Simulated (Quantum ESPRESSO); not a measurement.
## How cutoff, mesh and threshold together moves the magnetism of EuRh2

Two starts of EuRh2 are run at each rung of cutoff, mesh and threshold together.

Method: PBE; plane waves with SSSP 1.3 efficiency PBE potentials, no spin-orbit coupling (settings of the first rung), in Quantum ESPRESSO 7.5.

**1. Set-up**

It takes space group Fd-3m (No. 227, cubic). Conventional cell: a = 7.522 Å, b = 7.522 Å, c = 7.522 Å, α = 90.00°, β = 90.00°, γ = 90.00°. Nearest to Eu lie 12 Rh at 3.12 Å and 4 Eu at 3.26 Å. Nearest to Rh lie 6 Rh at 2.66 Å and 6 Eu at 3.12 Å. Farther neighbours are not listed.

The cell comes from the Crystallography Open Database.

**2. Rung 1, start ferro ++**

Contents of pw.in:

```
&CONTROL
  calculation = 'scf'
  prefix = 'pwscf'
  outdir = './tmp'
  pseudo_dir = './pseudo'
  disk_io = 'nowf'
/
&SYSTEM
  ibrav = 0
  nat = 6
  ntyp = 2
  ecutwfc = 33
  ecutrho = 220
  nbnd = 71
  occupations = 'smearing'
  smearing = 'fd'
  degauss = 0.00183747
  nspin = 2
  starting_magnetization(1) = 0.4118
  starting_magnetization(2) = 0
/
&ELECTRONS
  conv_thr = 6d-06
  electron_maxstep = 150
  mixing_beta = 0.3
/
ATOMIC_SPECIES
Eu    151.9640 Eu.paw.z_17.atompaw.wentzcovitch.v1.2.upf
Rh    102.9055 Rh_ONCV_PBE-1.0.oncvpsp.upf
CELL_PARAMETERS bohr
   0.0000000000    7.1072599547    7.1072599547
   7.1072599547    0.0000000000    7.1072599547
   7.1072599547    7.1072599547    0.0000000000
ATOMIC_POSITIONS crystal
Eu      0.0000000000    0.0000000000    0.0000000000
Eu      0.2500000000    0.2500000000    0.2500000000
Rh      0.6250000000    0.6250000000    0.6250000000
Rh      0.1250000000    0.6250000000    0.6250000000
Rh      0.6250000000    0.6250000000    0.1250000000
Rh      0.6250000000    0.1250000000    0.6250000000
K_POINTS automatic
4 4 4 0 0 0
```

Launch:

```
$ OMP_NUM_THREADS=1 mpirun -n 2 pw.x -nk 2 -in pw.in > pw.out
```

Log:

```text
Program PWSCF v.7.5 starts

     file Eu.paw.z_17.atompaw.wentzcovitch.v1.2.upf: wavefunction(s)  6S 0P 5D 0D 4F 0F renormalized
     Message from routine setup:
     using ibrav=0 with symmetry is DISCOURAGED, use correct ibrav instead

     K-points division:     npool     =       2
     Subspace diagonalization in iterative solution of the eigenvalue problem:

     bravais-lattice index     =            0
     lattice parameter (alat)  =      10.0512  a.u.
     unit-cell volume          =     718.0201 (a.u.)^3
     number of atoms/cell      =            6
     number of atomic types    =            2
     number of electrons       =       102.00
     number of Kohn-Sham states=           71
     kinetic-energy cutoff     =      33.0000  Ry
     charge density cutoff     =     220.0000  Ry
     scf convergence threshold =      6.0E-06
     mixing beta               =       0.3000
     number of iterations used =            8  plain     mixing
     Exchange-correlation= PBE
                           (   1   4   3   4   0   0   0)

     celldm(1)=  10.051183  celldm(2)=   0.000000  celldm(3)=   0.000000
     celldm(4)=   0.000000  celldm(5)=   0.000000  celldm(6)=   0.000000

     crystal axes: (cart. coord. in units of alat)
               a(1) = (   0.000000   0.707107   0.707107 )
               a(2) = (   0.707107   0.000000   0.707107 )
               a(3) = (   0.707107   0.707107   0.000000 )

     reciprocal axes: (cart. coord. in units 2 pi/alat)
               b(1) = ( -0.707107  0.707107  0.707107 )
               b(2) = (  0.707107 -0.707107  0.707107 )
               b(3) = (  0.707107  0.707107 -0.707107 )

     PseudoPot. # 1 for Eu read from file:
     Eu.paw.z_17.atompaw.wentzcovitch.v1.2.upf
     Pseudo is Projector augmented-wave + core cor, Zval = 17.0

     PseudoPot. # 2 for Rh read from file:
     Rh_ONCV_PBE-1.0.oncvpsp.upf
     Pseudo is Norm-conserving, Zval = 17.0

     atomic species   valence    mass     pseudopotential
     Eu               17.00   151.96400     Eu( 1.00)
     Rh               17.00   102.90550     Rh( 1.00)

     Starting magnetic structure
     atomic species   magnetization
     Eu              0.412
     Rh              0.000

     48 Sym. Ops., with inversion, found (24 have fractional translation)

   Cartesian axes

     site n.     atom                  positions (alat units)
         1        Eu     tau(   1) = (   0.0000000   0.0000000   0.0000000  )
         2        Eu     tau(   2) = (   0.3535534   0.3535534   0.3535534  )
         3        Rh     tau(   3) = (   0.8838835   0.8838835   0.8838835  )
         4        Rh     tau(   4) = (   0.8838835   0.5303301   0.5303301  )
         5        Rh     tau(   5) = (   0.5303301   0.5303301   0.8838835  )
         6        Rh     tau(   6) = (   0.5303301   0.8838835   0.5303301  )

     number of k points=     8  Fermi-Dirac smearing, width (Ry)=  0.0018
                       cart. coord. in units 2pi/alat
        k(    1) = (   0.0000000   0.0000000   0.0000000), wk =   0.0156250
        k(    2) = (   0.1767767   0.1767767  -0.1767767), wk =   0.1250000
        k(    3) = (  -0.3535534  -0.3535534   0.3535534), wk =   0.0625000
        k(    4) = (   0.3535534   0.0000000   0.0000000), wk =   0.0937500
        k(    5) = (  -0.1767767  -0.5303301   0.5303301), wk =   0.3750000
        k(    6) = (   0.0000000  -0.3535534   0.3535534), wk =   0.1875000
        k(    7) = (  -0.7071068   0.0000000   0.0000000), wk =   0.0468750
        k(    8) = (  -0.7071068   0.3535534   0.0000000), wk =   0.0937500

     Dense  grid:    39597 G-vectors     FFT dimensions: (  48,  48,  48)

     Smooth grid:    18421 G-vectors     FFT dimensions: (  40,  40,  40)

     Generating pointlists ...
     new r_m :   0.2418 (alat units)  2.4309 (a.u.) for type    1
     new r_m :   0.2062 (alat units)  2.0731 (a.u.) for type    2

     Initial potential from superposition of free atoms

     starting charge     101.9888, renormalised to     102.0000
     Starting wfcs are  104 randomized atomic wfcs
     Checking if some PAW data can be deallocated...

     Self-consistent Calculation

     iteration #  1     ecut=    33.00 Ry     beta= 0.30
     Davidson diagonalization with overlap
     ethr =  1.00E-02,  avg # of iterations =  3.8

     Threshold (ethr) on eigenvalues was too large:
     Diagonalizing with lowered threshold

     Davidson diagonalization with overlap
     ethr =  7.61E-04,  avg # of iterations =  2.4

     total energy              =   -2152.65106699 Ry
     estimated scf accuracy    <       0.74231343 Ry

     total magnetization       =    14.28 Bohr mag/cell
     absolute magnetization    =    14.75 Bohr mag/cell

     iteration #  2     ecut=    33.00 Ry     beta= 0.30
     Davidson diagonalization with overlap
     ethr =  7.28E-04,  avg # of iterations =  2.2

     total energy              =   -2152.22904905 Ry
     estimated scf accuracy    <       8.79049290 Ry

     total magnetization       =     9.07 Bohr mag/cell
     absolute magnetization    =     9.80 Bohr mag/cell

     [... further iterations left out ...]

     iteration # 14     ecut=    33.00 Ry     beta= 0.30
     Davidson diagonalization with overlap
     ethr =  1.47E-08,  avg # of iterations =  1.2

     total energy              =   -2152.98332825 Ry
     estimated scf accuracy    <       0.00001017 Ry

     total magnetization       =    12.41 Bohr mag/cell
     absolute magnetization    =    14.73 Bohr mag/cell

     iteration # 15     ecut=    33.00 Ry     beta= 0.30
     Davidson diagonalization with overlap
     ethr =  9.97E-09,  avg # of iterations =  1.0

     Magnetic moment per site  (integrated on atomic sphere of radius R)
     atom   1 (R=0.242)  charge= 15.0133  magn=  6.5604
     atom   2 (R=0.242)  charge= 15.0133  magn=  6.5604
     atom   3 (R=0.206)  charge= 15.1690  magn= -0.2821
     atom   4 (R=0.206)  charge= 15.1690  magn= -0.2821
     atom   5 (R=0.206)  charge= 15.1690  magn= -0.2821
     atom   6 (R=0.206)  charge= 15.1690  magn= -0.2821

     End of self-consistent calculation

     [... lines left out ...]
     the Fermi energy is    19.2557 ev

!    total energy              =   -2152.98332644 Ry
     estimated scf accuracy    <       0.00000200 Ry
     smearing contrib. (-TS)   =      -0.00179439 Ry
     internal energy E=F+TS    =   -2152.98153205 Ry

     The total energy is F=E-TS. E is the sum of the following terms:
     one-electron contribution =    -355.18056862 Ry
     hartree contribution      =     252.32913615 Ry
     xc contribution           =    -130.66999158 Ry
     ewald contribution        =   -1005.28789792 Ry
     one-center paw contrib.   =    -914.17221008 Ry

     total magnetization       =    12.41 Bohr mag/cell
     absolute magnetization    =    14.73 Bohr mag/cell

     convergence has been achieved in  15 iterations

=------------------------------------------------------------------------------=
   JOB DONE.
=------------------------------------------------------------------------------=
```

Wall time 76 s (2 MPI ranks of Arm Neoverse V2, shared host); peak memory 0.55 GiB; 2.5 min of CPU time.

Spin moment in the atom's sphere by atom:

| atom | spin moment in the atom's sphere (μB) |
| --- | --- |
| Eu1 | 6.56 |
| Eu2 | 6.56 |
| Rh3 | -0.28 |
| Rh4 | -0.28 |
| Rh5 | -0.28 |
| Rh6 | -0.28 |

Read from the output:

| Item | Value |
| --- | --- |
| magnetization | 12.41 μB |
| final state | ferrimagnetic |

**3. Rung 1, start antiferro +-**

Changes to pw.in since step 2:

```diff
@@ -10,6 +10,6 @@
   nat = 6
-  ntyp = 2
+  ntyp = 3
   ecutwfc = 33
   ecutrho = 220
-  nbnd = 71
+  nbnd = 64
   occupations = 'smearing'
@@ -19,3 +19,4 @@
   starting_magnetization(1) = 0.4118
-  starting_magnetization(2) = 0
+  starting_magnetization(2) = -0.4118
+  starting_magnetization(3) = 0
 /
@@ -27,3 +28,4 @@
 ATOMIC_SPECIES
-Eu    151.9640 Eu.paw.z_17.atompaw.wentzcovitch.v1.2.upf
+Eu1   151.9640 Eu.paw.z_17.atompaw.wentzcovitch.v1.2.upf
+Eu2   151.9640 Eu.paw.z_17.atompaw.wentzcovitch.v1.2.upf
 Rh    102.9055 Rh_ONCV_PBE-1.0.oncvpsp.upf
@@ -34,4 +36,4 @@
 ATOMIC_POSITIONS crystal
-Eu      0.0000000000    0.0000000000    0.0000000000
-Eu      0.2500000000    0.2500000000    0.2500000000
+Eu1     0.0000000000    0.0000000000    0.0000000000
+Eu2     0.2500000000    0.2500000000    0.2500000000
 Rh      0.6250000000    0.6250000000    0.6250000000
```

Log:

```text
     [... lines left out ...]
Program PWSCF v.7.5 starts
     [... lines left out ...]
     number of atoms/cell      =            6
     [... lines left out ...]
     number of electrons       =       102.00
     number of Kohn-Sham states=           64
     kinetic-energy cutoff     =      33.0000  Ry
     charge density cutoff     =     220.0000  Ry
     scf convergence threshold =      6.0E-06
     [... lines left out ...]
     24 Sym. Ops. (no inversion) found
     [... lines left out ...]
     number of k points=     8  Fermi-Dirac smearing, width (Ry)=  0.0018
     [... lines left out ...]
     iteration # 36     ecut=    33.00 Ry     beta= 0.30
     [... lines left out ...]
     Magnetic moment per site  (integrated on atomic sphere of radius R)
     atom   1 (R=0.242)  charge= 15.0128  magn=  6.5004
     atom   2 (R=0.242)  charge= 15.0119  magn= -6.4997
     atom   3 (R=0.206)  charge= 15.1735  magn=  0.0033
     atom   4 (R=0.206)  charge= 15.1735  magn=  0.0033
     atom   5 (R=0.206)  charge= 15.1735  magn=  0.0033
     atom   6 (R=0.206)  charge= 15.1735  magn=  0.0033
     [... lines left out ...]
     the Fermi energy is    19.2789 ev
!    total energy              =   -2152.97517513 Ry
     estimated scf accuracy    <       0.00000059 Ry
     smearing contrib. (-TS)   =      -0.00268493 Ry
     [... lines left out ...]
     total magnetization       =     0.01 Bohr mag/cell
     absolute magnetization    =    13.35 Bohr mag/cell
     convergence has been achieved in  36 iterations
```

Elapsed: 3.1 min, on 2 MPI ranks; peak memory 0.56 GiB.

Spin moment in the atom's sphere by atom:

| atom | spin moment in the atom's sphere (μB) |
| --- | --- |
| Eu1 | 6.50 |
| Eu2 | -6.50 |
| Rh3 | 0.00 |
| Rh4 | 0.00 |
| Rh5 | 0.00 |
| Rh6 | 0.00 |

Read from the output:

| Property | Result |
| --- | --- |
| magnetization | 0.014 μB |
| final state | antiferromagnetic |

**4. Rung 2, start ferro ++**

Contents of pw.in:

```
&CONTROL
  calculation = 'scf'
  prefix = 'pwscf'
  outdir = './tmp'
  pseudo_dir = './pseudo'
  disk_io = 'nowf'
/
&SYSTEM
  ibrav = 0
  nat = 6
  ntyp = 2
  ecutwfc = 45
  ecutrho = 300
  nbnd = 71
  occupations = 'smearing'
  smearing = 'fd'
  degauss = 0.00183747
  nspin = 2
  starting_magnetization(1) = 0.4118
  starting_magnetization(2) = 0
/
&ELECTRONS
  conv_thr = 6d-07
  electron_maxstep = 150
  mixing_beta = 0.3
/
ATOMIC_SPECIES
Eu    151.9640 Eu.paw.z_17.atompaw.wentzcovitch.v1.2.upf
Rh    102.9055 Rh_ONCV_PBE-1.0.oncvpsp.upf
CELL_PARAMETERS bohr
   0.0000000000    7.1072599547    7.1072599547
   7.1072599547    0.0000000000    7.1072599547
   7.1072599547    7.1072599547    0.0000000000
ATOMIC_POSITIONS crystal
Eu      0.0000000000    0.0000000000    0.0000000000
Eu      0.2500000000    0.2500000000    0.2500000000
Rh      0.6250000000    0.6250000000    0.6250000000
Rh      0.1250000000    0.6250000000    0.6250000000
Rh      0.6250000000    0.6250000000    0.1250000000
Rh      0.6250000000    0.1250000000    0.6250000000
K_POINTS automatic
4 4 4 0 0 0
```

Log:

```text
     [... lines left out ...]
Program PWSCF v.7.5 starts
     [... lines left out ...]
     number of atoms/cell      =            6
     [... lines left out ...]
     number of electrons       =       102.00
     number of Kohn-Sham states=           71
     kinetic-energy cutoff     =      45.0000  Ry
     charge density cutoff     =     300.0000  Ry
     scf convergence threshold =      6.0E-07
     [... lines left out ...]
     48 Sym. Ops., with inversion, found (24 have fractional translation)
     [... lines left out ...]
     number of k points=     8  Fermi-Dirac smearing, width (Ry)=  0.0018
     [... lines left out ...]
     iteration # 15     ecut=    45.00 Ry     beta= 0.30
     [... lines left out ...]
     Magnetic moment per site  (integrated on atomic sphere of radius R)
     atom   1 (R=0.242)  charge= 15.0116  magn=  6.5596
     atom   2 (R=0.242)  charge= 15.0116  magn=  6.5596
     atom   3 (R=0.206)  charge= 15.1678  magn= -0.2835
     atom   4 (R=0.206)  charge= 15.1678  magn= -0.2835
     atom   5 (R=0.206)  charge= 15.1678  magn= -0.2835
     atom   6 (R=0.206)  charge= 15.1678  magn= -0.2835
     [... lines left out ...]
     the Fermi energy is    19.2552 ev
!    total energy              =   -2152.98843441 Ry
     estimated scf accuracy    <       0.00000031 Ry
     smearing contrib. (-TS)   =      -0.00180003 Ry
     [... lines left out ...]
     total magnetization       =    12.40 Bohr mag/cell
     absolute magnetization    =    14.73 Bohr mag/cell
     convergence has been achieved in  15 iterations
```

It took 1.8 min on 2 MPI ranks; peak memory 0.81 GiB; 3.6 min of CPU time.

Numbers from this step:

| Property | Result |
| --- | --- |
| magnetization | 12.4 μB |
| final state | ferrimagnetic |
| largest moment | 6.560 μB |

**5. Rung 2, start antiferro +-**

Changes to pw.in since step 4:

```diff
@@ -10,6 +10,6 @@
   nat = 6
-  ntyp = 2
+  ntyp = 3
   ecutwfc = 45
   ecutrho = 300
-  nbnd = 71
+  nbnd = 64
   occupations = 'smearing'
@@ -19,3 +19,4 @@
   starting_magnetization(1) = 0.4118
-  starting_magnetization(2) = 0
+  starting_magnetization(2) = -0.4118
+  starting_magnetization(3) = 0
 /
@@ -27,3 +28,4 @@
 ATOMIC_SPECIES
-Eu    151.9640 Eu.paw.z_17.atompaw.wentzcovitch.v1.2.upf
+Eu1   151.9640 Eu.paw.z_17.atompaw.wentzcovitch.v1.2.upf
+Eu2   151.9640 Eu.paw.z_17.atompaw.wentzcovitch.v1.2.upf
 Rh    102.9055 Rh_ONCV_PBE-1.0.oncvpsp.upf
@@ -34,4 +36,4 @@
 ATOMIC_POSITIONS crystal
-Eu      0.0000000000    0.0000000000    0.0000000000
-Eu      0.2500000000    0.2500000000    0.2500000000
+Eu1     0.0000000000    0.0000000000    0.0000000000
+Eu2     0.2500000000    0.2500000000    0.2500000000
 Rh      0.6250000000    0.6250000000    0.6250000000
```

Log:

```text
     [... lines left out ...]
Program PWSCF v.7.5 starts
     [... lines left out ...]
     number of atoms/cell      =            6
     [... lines left out ...]
     number of electrons       =       102.00
     number of Kohn-Sham states=           64
     kinetic-energy cutoff     =      45.0000  Ry
     charge density cutoff     =     300.0000  Ry
     scf convergence threshold =      6.0E-07
     [... lines left out ...]
     24 Sym. Ops. (no inversion) found
     [... lines left out ...]
     number of k points=     8  Fermi-Dirac smearing, width (Ry)=  0.0018
     [... lines left out ...]
     iteration # 38     ecut=    45.00 Ry     beta= 0.30
     [... lines left out ...]
     Magnetic moment per site  (integrated on atomic sphere of radius R)
     atom   1 (R=0.242)  charge= 15.0115  magn=  6.5000
     atom   2 (R=0.242)  charge= 15.0107  magn= -6.4995
     atom   3 (R=0.206)  charge= 15.1721  magn=  0.0007
     atom   4 (R=0.206)  charge= 15.1721  magn=  0.0007
     atom   5 (R=0.206)  charge= 15.1721  magn=  0.0007
     atom   6 (R=0.206)  charge= 15.1721  magn=  0.0007
     [... lines left out ...]
     the Fermi energy is    19.2782 ev
!    total energy              =   -2152.98026873 Ry
     estimated scf accuracy    <       0.00000028 Ry
     smearing contrib. (-TS)   =      -0.00269126 Ry
     [... lines left out ...]
     total magnetization       =     0.00 Bohr mag/cell
     absolute magnetization    =    13.35 Bohr mag/cell
     convergence has been achieved in  38 iterations
```

The job ended after 4.6 min (2 MPI ranks; peak memory 0.83 GiB).

Read from the output:

- magnetization: 0 μB
- final state: antiferromagnetic
- largest moment: 6.500 μB

**6. Rung 3, start ferro ++**

Contents of pw.in:

```
&CONTROL
  calculation = 'scf'
  prefix = 'pwscf'
  outdir = './tmp'
  pseudo_dir = './pseudo'
  disk_io = 'nowf'
/
&SYSTEM
  ibrav = 0
  nat = 6
  ntyp = 2
  ecutwfc = 60
  ecutrho = 400
  nbnd = 71
  occupations = 'smearing'
  smearing = 'fd'
  degauss = 0.00183747
  nspin = 2
  starting_magnetization(1) = 0.4118
  starting_magnetization(2) = 0
/
&ELECTRONS
  conv_thr = 1.2d-08
  electron_maxstep = 150
  mixing_beta = 0.3
/
ATOMIC_SPECIES
Eu    151.9640 Eu.paw.z_17.atompaw.wentzcovitch.v1.2.upf
Rh    102.9055 Rh_ONCV_PBE-1.0.oncvpsp.upf
CELL_PARAMETERS bohr
   0.0000000000    7.1072599547    7.1072599547
   7.1072599547    0.0000000000    7.1072599547
   7.1072599547    7.1072599547    0.0000000000
ATOMIC_POSITIONS crystal
Eu      0.0000000000    0.0000000000    0.0000000000
Eu      0.2500000000    0.2500000000    0.2500000000
Rh      0.6250000000    0.6250000000    0.6250000000
Rh      0.1250000000    0.6250000000    0.6250000000
Rh      0.6250000000    0.6250000000    0.1250000000
Rh      0.6250000000    0.1250000000    0.6250000000
K_POINTS automatic
6 6 6 0 0 0
```

Log:

```text
     [... lines left out ...]
Program PWSCF v.7.5 starts
     [... lines left out ...]
     number of atoms/cell      =            6
     [... lines left out ...]
     number of electrons       =       102.00
     number of Kohn-Sham states=           71
     kinetic-energy cutoff     =      60.0000  Ry
     charge density cutoff     =     400.0000  Ry
     scf convergence threshold =      1.2E-08
     [... lines left out ...]
     48 Sym. Ops., with inversion, found (24 have fractional translation)
     [... lines left out ...]
     number of k points=    16  Fermi-Dirac smearing, width (Ry)=  0.0018
     [... lines left out ...]
     iteration # 19     ecut=    60.00 Ry     beta= 0.30
     [... lines left out ...]
     Magnetic moment per site  (integrated on atomic sphere of radius R)
     atom   1 (R=0.242)  charge= 15.0092  magn=  6.5722
     atom   2 (R=0.242)  charge= 15.0092  magn=  6.5722
     atom   3 (R=0.206)  charge= 15.1675  magn= -0.2930
     atom   4 (R=0.206)  charge= 15.1675  magn= -0.2930
     atom   5 (R=0.206)  charge= 15.1675  magn= -0.2930
     atom   6 (R=0.206)  charge= 15.1675  magn= -0.2930
     [... lines left out ...]
     the Fermi energy is    19.2543 ev
!    total energy              =   -2153.00511455 Ry
     estimated scf accuracy    <          3.0E-09 Ry
     smearing contrib. (-TS)   =      -0.00186614 Ry
     [... lines left out ...]
     total magnetization       =    12.44 Bohr mag/cell
     absolute magnetization    =    14.82 Bohr mag/cell
     convergence has been achieved in  19 iterations
```

Elapsed: 5.6 min, on 2 MPI ranks; peak memory 1.3 GiB.

Numbers from this step:

* magnetization: 12.45 μB
* final state: ferrimagnetic
* largest moment: 6.572 μB

(Part 1 of 2 ends here.)

[Logs and program files are shortened in this print: banners, set-up blocks, solver, clock and traceback lines can be left out without a mark of their own.]

[Logs are printed without paths, hosts, clocks, repeated set-up lines and the standing remarks that a program may print on its own settings, such as how far it seeks lower states.]

[Hosts, paths, dates, database ids (printed as entryN), source tags and the programs' standing remarks are cut or masked in the printed files.]

[Where a cell is said to come from a database of computed structures, the database is the Materials Project.]
